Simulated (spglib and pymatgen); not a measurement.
## Li4Sm3Ge4: one structure

```
Li4Sm3Ge4
1.0
   -2.20049     3.39369     7.30456
    2.20049    -3.39369     7.30456
    2.20049     3.39369    -7.30456
Li Sm Ge
4 3 4
Direct
  0.98120   0.67116   0.31004
  0.01880   0.32884   0.68996
  0.36112   0.67116   0.68996
  0.63888   0.32884   0.31004
  0.00000   0.00000   0.00000
  0.63027   0.13027   0.50000
  0.36973   0.86973   0.50000
  0.68741   0.50000   0.18741
  0.31259   0.50000   0.81259
  0.78667   0.78667   0.00000
  0.21333   0.21333   0.00000
```

Compute the reciprocal basis b1, b2, b3 (a_i·b_j = 2π δ_ij).

rows in 1/Å:
```
0.0000  0.9257  0.4301
1.4277  0.0000  0.4301
1.4277  0.9257  0.0000
```

Zone volume 1.137 Å⁻³.

Reduce the Γ-centred 12×12×12 Monkhorst–Pack mesh by symmetry and time reversal: how many points are left?

280 of 1728.

Give a standard band path and its points in this reciprocal basis.

Several could match; the one computed here: the path of Hinuma et al. (seekpath, lattice type oI1): Γ–X, X–F_2, Σ_0–Γ, Γ–Y_0, U_0–X, Γ–R, R–W, W–S, S–Γ, Γ–T, T–W.

| point | k1 | k2 | k3 |
|---|---|---|---|
| Γ | 0.0000 | 0.0000 | 0.0000 |
| X | 0.5000 | 0.5000 | -0.5000 |
| F_2 | 0.2727 | 0.7273 | -0.2727 |
| Σ_0 | -0.2727 | 0.2727 | 0.2727 |
| Y_0 | 0.3040 | -0.3040 | 0.3040 |
| U_0 | 0.6960 | 0.3040 | -0.3040 |
| R | 0.0000 | 0.5000 | 0.0000 |
| W | 0.2500 | 0.2500 | 0.2500 |
| S | 0.5000 | 0.0000 | 0.0000 |
| T | 0.0000 | 0.0000 | 0.5000 |

The structure is the DFT-relaxed one (GGA, GGA+U or r2SCAN) of Materials Project entry mp-1103229. (spglib and pymatgen; tolerance 0.01 Å.)
